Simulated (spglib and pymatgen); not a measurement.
# Gd$_{3}$Sb$_{4}$Au$_{3}$ in I-43d

Space group I-43d (No. 220); a = b = c = 10.005 Å, α = β = γ = 90.00°

```tsv
atom	site	symmetry	x	y	z
Gd	12b	-4..	0.1250	0.5000	0.2500
Sb	16c	.3.	0.1633	0.1633	0.1633
Au	12a	-4..	0.0000	0.2500	0.3750
```

Question: List all atoms of the conventional cell.

Answer: 40 atoms, in fractional coordinates:

```tsv
atom	x	y	z
Gd	0.0000	0.2500	0.8750
Gd	0.0000	0.7500	0.6250
Gd	0.1250	0.5000	0.2500
Gd	0.2500	0.1250	0.5000
Gd	0.2500	0.8750	0.0000
Gd	0.3750	0.5000	0.7500
Gd	0.5000	0.2500	0.1250
Gd	0.5000	0.7500	0.3750
Gd	0.6250	0.0000	0.7500
Gd	0.7500	0.3750	0.5000
Gd	0.7500	0.6250	0.0000
Gd	0.8750	0.0000	0.2500
Sb	0.0867	0.4133	0.5867
Sb	0.0867	0.5867	0.9133
Sb	0.1633	0.1633	0.1633
Sb	0.1633	0.8367	0.3367
Sb	0.3367	0.1633	0.8367
Sb	0.3367	0.8367	0.6633
Sb	0.4133	0.4133	0.4133
Sb	0.4133	0.5867	0.0867
Sb	0.5867	0.0867	0.4133
Sb	0.5867	0.9133	0.0867
Sb	0.6633	0.3367	0.8367
Sb	0.6633	0.6633	0.6633
Sb	0.8367	0.3367	0.1633
Sb	0.8367	0.6633	0.3367
Sb	0.9133	0.0867	0.5867
Sb	0.9133	0.9133	0.9133
Au	0.0000	0.2500	0.3750
Au	0.0000	0.7500	0.1250
Au	0.1250	0.0000	0.7500
Au	0.2500	0.3750	0.0000
Au	0.2500	0.6250	0.5000
Au	0.3750	0.0000	0.2500
Au	0.5000	0.2500	0.6250
Au	0.5000	0.7500	0.8750
Au	0.6250	0.5000	0.2500
Au	0.7500	0.1250	0.0000
Au	0.7500	0.8750	0.5000
Au	0.8750	0.5000	0.7500
```

Coordinates from mp-1188599 of the Materials Project (computed, not measured). (spglib and pymatgen; tolerance 0.01 Å.)
